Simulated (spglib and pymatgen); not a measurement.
Space group P4₂/mnm (No. 136); a = b = 7.069 Å, c = 6.787 Å, α = β = γ = 90.00°

| atom | site | symmetry | x | y | z |
|---|---|---|---|---|---|
| Hf | 4f | m.2m | 0.1809 | 0.1809 | 0.0000 |
| Hf | 4g | m.2m | 0.1523 | 0.1523 | 0.5000 |
| Ni | 8j | ..m | 0.3737 | 0.3737 | 0.2844 |
| Sn | 4d | -4.. | 0.0000 | 0.5000 | 0.2500 |

In the conventional cell, repeated periodically, the Sn atom at (0.0000, 0.5000, 0.2500) of the first cell is removed; no atom relaxes.

**Question.** Give the symmetry of the changed crystal and its independent sites.

**Answer.** Tetragonal, point group -4 (order 4, from 16), Pearson symbol tP19. Sites in one of the equivalent settings:

Space group P-4 (No. 81); a = b = 7.0688 Å, c = 6.7870 Å, α = β = γ = 90.00°

```json
[
 {"atom": "Hf", "site": "4h", "symmetry": "1", "x": "0.1809", "y": "0.3191", "z": "0.2500"},
 {"atom": "Hf", "site": "4h", "symmetry": "1", "x": "0.6523", "y": "0.1523", "z": "0.2500"},
 {"atom": "Ni", "site": "4h", "symmetry": "1", "x": "0.1263", "y": "0.6263", "z": "0.0344"},
 {"atom": "Ni", "site": "4h", "symmetry": "1", "x": "0.3737", "y": "0.1263", "z": "0.5344"},
 {"atom": "Sn", "site": "1a", "symmetry": "-4..", "x": "0.0000", "y": "0.0000", "z": "0.0000"},
 {"atom": "Sn", "site": "1b", "symmetry": "-4..", "x": "0.0000", "y": "0.0000", "z": "0.5000"},
 {"atom": "Sn", "site": "1d", "symmetry": "-4..", "x": "0.5000", "y": "0.5000", "z": "0.5000"}
]
```

The structure is the DFT-relaxed one (GGA, GGA+U or r2SCAN) of Materials Project entry mp-510041. Analysis: spglib and pymatgen, 0.01 Å.
